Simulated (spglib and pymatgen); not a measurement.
## Ti₂CdC structure problem

```
Ti2CdC
1.0
    3.09037     0.00000     0.00000
   -1.54519     2.67634     0.00000
    0.00000     0.00000    14.46334
Ti Cd C
4 2 2
Direct
  0.66667   0.33333   0.57822
  0.33333   0.66667   0.42178
  0.33333   0.66667   0.07822
  0.66667   0.33333   0.92178
  0.66667   0.33333   0.25000
  0.33333   0.66667   0.75000
  0.00000   0.00000   0.50000
  0.00000   0.00000   0.00000
```

### Question
Give the reciprocal lattice vectors (with 2π) and the volume of the Brillouin zone.

### Answer
rows in 1/Å:
```
2.0331  1.1738  0.0000
0.0000  2.3477  0.0000
0.0000  0.0000  0.4344
```

Zone volume 2.074 Å⁻³.

### Question
Reduce the Γ-centred 18×18×4 Monkhorst–Pack mesh by symmetry and time reversal: how many points are left?

### Answer
111 of 1296.

Structure: Materials Project mp-9961, relaxed with DFT. By spglib and pymatgen, symprec 0.01 Å.
